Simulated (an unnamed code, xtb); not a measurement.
Molecule: C2H2Cl2 (charge 0, singlet). SMILES: C=C(Cl)Cl
Coordinates optimised at B3LYP-D3(BJ)/def2-TZVP (unnamed code):
```
C
C 1 1.3223
H 2 1.0798 1 120.43
H 2 1.0798 3 119.14 1 -180.00
Cl 1 1.7316 2 122.87 3 0.00
Cl 1 1.7316 2 122.87 3 -180.00
```
Charge 0, spin multiplicity 1.

Harmonic wavenumbers from GFN2-xTB (xtb, at its own minimum), cm⁻¹: 271, 332, 438, 582, 671, 702, 854, 1031, 1348, 1651, 3124, 3161.

Problem. Give the harmonic wavenumbers at B3LYP-D3(BJ)/def2-TZVP (unnamed code, finite differences of forces, unscaled).

Solution. 298, 379, 478, 598, 697, 769, 903, 1102, 1408, 1662, 3173, 3267 cm⁻¹. Zero-point energy 21.1 kcal/mol.

Problem. From these and the geometry, give the ideal-gas thermochemistry at 298.15 K and 1 atm (rigid rotor, harmonic oscillator).

Solution. Point group C2v, rotational symmetry number 2. Rotational constants 7.443, 3.331, 2.301 GHz. S(trans) 39.63, S(rot) 24.76, S(vib) 4.41, S(elec, spin only) 0.00, S 68.8 cal/(mol K). H(298) - H(0) 3.28 kcal/mol; G - E(el) 3.8 kcal/mol. Tabulated S at 1 bar: 69.1 cal/(mol K) (CRC Handbook, as tabulated in the package chemicals); it can hold hindered rotation or other conformers, which this model lacks.
